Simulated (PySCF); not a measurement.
Gas-phase reaction: 4 SiHCl2 + H → 2 SiCl4 + Si2H5

Method: PySCF energies plus ideal-gas RRHO corrections (1 bar). † marks an energy on the PBE0/def2-TZVP geometry and frequencies; other levels use their own. Open shells (unrestricted): SiHCl2 (multiplicity 2), H (multiplicity 2), Si2H5 (multiplicity 2); the rest are closed-shell singlets. B3LYP is the form with VWN-RPA correlation. SiHCl2, Si2H5: computed as isolated molecules; such fragments, hydroxides, amides, oligomers or adducts are transient or little studied in the gas.

B3LYP/def2-TZVP† gives ΔH°(298 K) = -649 kJ.

### Question
What do M06-2X/def2-TZVP†, PBE/def2-SVP, ωB97X-V/def2-TZVP† give?

### Answer
M06-2X/def2-TZVP†: -673 kJ; PBE/def2-SVP: -663 kJ; ωB97X-V/def2-TZVP†: -723 kJ. For scale, ΔH°(298 K) is -649 kJ at this level, -726 kJ at ωB97M-V/def2-TZVP†, and runs from -744 to -519 kJ over the 20 levels computed.
